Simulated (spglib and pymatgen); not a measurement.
**HfH$_{2}$ structure problem**

```yaml
crystal:
  lattice:
    - [-1.73070, 1.73070, 2.14480]
    - [1.73070, -1.73070, 2.14480]
    - [1.73070, 1.73070, -2.14480]
  atoms:
    - { symbol: Hf, position: [0.00000, 0.00000, 0.00000] }
    - { symbol: H, position: [0.25000, 0.75000, 0.50000] }
    - { symbol: H, position: [0.75000, 0.25000, 0.50000] }
```

**Question.** Compute the reciprocal basis b1, b2, b3 (a_i·b_j = 2π δ_ij).

**Answer.** rows in 1/Å:
```
0.0000  1.8152  1.4647
1.8152  0.0000  1.4647
1.8152  1.8152  0.0000
```

Zone volume 9.653 Å⁻³.

**Question.** Reduce the Γ-centred 14×14×14 Monkhorst–Pack mesh by symmetry and time reversal: how many points are left?

**Answer.** 244 of 2744.

Coordinates from mp-27731 of the Materials Project (computed, not measured). (spglib and pymatgen; tolerance 0.01 Å.)
